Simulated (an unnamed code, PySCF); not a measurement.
Noncovalent pair: CHN (SMILES C#N) (first 3 atoms) with AsH3 (SMILES [AsH3]); geometry from B3LYP-D3(BJ)/def2-TZVP, rigid monomers moved along the line of their centres of mass till N2···As4 is 3.91 Å.
(charge 0, multiplicity 1):
```xyz
7

C      0.67961     0.21391    -0.39600
N      1.23491     0.01475     0.58634
H      0.16018     0.39958    -1.30912
As    -0.24435    -0.10799     4.19952
H      0.97854     0.79436     4.28764
H      0.61118    -1.35990     4.06463
H     -0.32403    -0.25173     5.71922
```

Counterpoise-corrected where a basis set is named; no monomer relaxation.

Correlated levels freeze the cores. Filled d and f shells under p-block atoms count as core. CBS: X⁻³ extrapolation of the correlation energy, Hartree–Fock from the larger set.

The values were computed with the unnamed code (Gaussian orbitals); PySCF for the dispersion terms. Each number belongs to the level named beside it.

PBE/def2-TZVPPD gives -2.7 kJ/mol for the interaction energy.

Task: How do the other levels lie against it? Give each less PBE: PBE-D3(BJ)/def2-TZVPPD, r2SCAN/def2-TZVPPD, PBE0/def2-TZVPPD, wB97M-V/def2-TZVPPD, MP2/CBS(aug-cc-pVDZ, aug-cc-pVTZ), MP2/CBS(aug-cc-pVDZ, aug-cc-pVTZ) + ΔCCSD(T)/aug-cc-pVDZ.

Result: PBE-D3(BJ)/def2-TZVPPD -2.0; r2SCAN/def2-TZVPPD -0.3; PBE0/def2-TZVPPD 0.2; wB97M-V/def2-TZVPPD -1.3; MP2/CBS(aug-cc-pVDZ, aug-cc-pVTZ) -2.0; MP2/CBS(aug-cc-pVDZ, aug-cc-pVTZ) + ΔCCSD(T)/aug-cc-pVDZ -1.5 kJ/mol. 1 of 6 lie above PBE; the widest gap is to MP2/CBS(aug-cc-pVDZ, aug-cc-pVTZ).

The unnamed code is a first-principles code.
